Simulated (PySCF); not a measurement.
C₄H₅BO₂, SMILES C(=C)B1OC=CO1.

Geometry: ωB97X-D3(BJ)/def2-SVP. The structure was generated by enumeration, and PubChem lists no compound with its InChIKey, so it may never have been made. Other conformers were not sampled.

Computed with TDA-CAM-B3LYP/def2-SVPD (PySCF).

Vertical excitations. The molecule is in vacuum. State labels are in the subgroup Cs.

| state | symmetry | energy (eV) | λ (nm) | f | main pairs |
|---|---|---|---|---|---|
| S1 | A' | 5.77 | 215 | 0.307 | HOMO→LUMO 96 % |
| S2 | A" | 6.33 | 196 | 0.020 | HOMO→LUMO+1 90 % |
| S3 | A" | 7.03 | 176 | 0.000 | HOMO−2→LUMO 91 % |
| S4 | A" | 7.10 | 175 | 0.004 | HOMO→LUMO+3 64 %, HOMO→LUMO+4 11 % |
| S5 | A' | 7.28 | 170 | 0.120 | HOMO→LUMO+2 84 % |
| S6 | A' | 7.53 | 165 | 0.435 | HOMO−1→LUMO 87 % |
| S7 | A" | 7.56 | 164 | 0.005 | HOMO→LUMO+4 68 %, HOMO→LUMO+5 11 % |
| S8 | A" | 7.69 | 161 | 0.035 | HOMO→LUMO+5 48 %, HOMO−1→LUMO+1 23 %, HOMO−1→LUMO+3 10 % |
| S9 | A" | 8.08 | 153 | 0.005 | HOMO→LUMO+8 67 % |
| S10 | A" | 8.23 | 151 | 0.001 | HOMO→LUMO+6 48 %, HOMO→LUMO+8 14 %, HOMO→LUMO+4 8 %, HOMO−1→LUMO+1 7 % |
| T1 | A' | 3.84 | 322 | 0 | HOMO−1→LUMO 49 %, HOMO→LUMO 46 % |
| T2 | A' | 4.28 | 290 | 0 | HOMO→LUMO+2 86 % |
| T3 | A' | 5.41 | 229 | 0 | HOMO→LUMO 47 %, HOMO−1→LUMO 41 % |
| T4 | A" | 6.21 | 200 | 0 | HOMO→LUMO+1 87 % |
Triplets are in the Tamm–Dancoff approximation.
